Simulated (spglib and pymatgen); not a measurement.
```
CELL_PARAMETERS angstrom
      6.55506     0.00000     0.00000
      0.00000     6.55131     0.00000
     -6.54717     0.00000     9.28037
ATOMIC_POSITIONS crystal
  K  0.50000 0.00000 0.50000
  K  0.50000 0.50000 0.00000
  Rb 0.24949 0.47203 0.25122
  Rb 0.75051 0.52797 0.74878
  Rb 0.75051 0.97203 0.24878
  Rb 0.24949 0.02797 0.75122
  In 0.00000 0.00000 0.00000
  In 0.00000 0.50000 0.50000
  F  0.77144 0.18286 0.03346
  F  0.22856 0.81714 0.96654
  F  0.22856 0.68286 0.46654
  F  0.77144 0.31714 0.53346
  F  0.28916 0.01643 0.22335
  F  0.71084 0.98357 0.77665
  F  0.71084 0.51643 0.27665
  F  0.28916 0.48357 0.72335
  F  0.85637 0.73488 0.03550
  F  0.14363 0.26512 0.96450
  F  0.14363 0.23488 0.46450
  F  0.85637 0.76512 0.53550
```

### Question
Compute the reciprocal basis b1, b2, b3 (a_i·b_j = 2π δ_ij).

### Answer
rows in 1/Å:
```
0.9585  0.0000  0.6762
0.0000  0.9591  0.0000
0.0000  0.0000  0.6770
```

Zone volume 0.6224 Å⁻³.

### Question
How many irreducible k-points remain of a Γ-centred 6×5×4 mesh, with time reversal?

### Answer
42 of 120.

Structure: Materials Project mp-1211320, relaxed with DFT. By spglib and pymatgen, symprec 0.01 Å.
